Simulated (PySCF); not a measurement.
Gas-phase reaction: CCl2 + Cl → CCl3

Method: PySCF energies plus ideal-gas RRHO corrections (1 bar). 'Table' is the NASA 1993 thermochemical table (part measured, part estimated). † marks an energy on the PBE0/def2-TZVP geometry and frequencies; other levels use their own. CCSD(T) freezes the core. 6-31G* has spherical d functions here. Open shells (unrestricted): Cl (multiplicity 2), CCl3 (multiplicity 2); the rest are closed-shell singlets. Spin-orbit splitting is ignored; it lowers the true energy and changes the entropy of Cl. B3LYP is the form with VWN-RPA correlation. CCSD(T) isn't extrapolated to the basis-set limit. The table's entry may be an old estimate for CCl2, CCl3 (not checked at source). Warning, large T1 diagnostic: CCl2 (CCSD(T)/def2-TZVPP†).

| level | ΔH°(298 K), kJ |
|---|---|
| table | -280.3 |
| B3LYP/6-31G* | ___ |
| B3LYP/def2-TZVP† | -268.6 |
| BLYP/def2-TZVP† | -254.0 |
| CCSD(T)/def2-TZVPP† | -265.1 |
| HF/6-31G* | ___ |
| HF/def2-TZVP† | -222.3 |
| PBE0/def2-QZVP† | ___ |
| LDA/def2-TZVP† | -365.3 |
| ωB97X-V/def2-TZVP† | ___ |

Question: Fill in the missing entries.

Answer: 
- B3LYP/6-31G*, ΔH°(298 K), kJ: -270.4
- HF/6-31G*, ΔH°(298 K), kJ: -225.0
- PBE0/def2-QZVP†, ΔH°(298 K), kJ: -303.7
- ωB97X-V/def2-TZVP†, ΔH°(298 K), kJ: -295.6
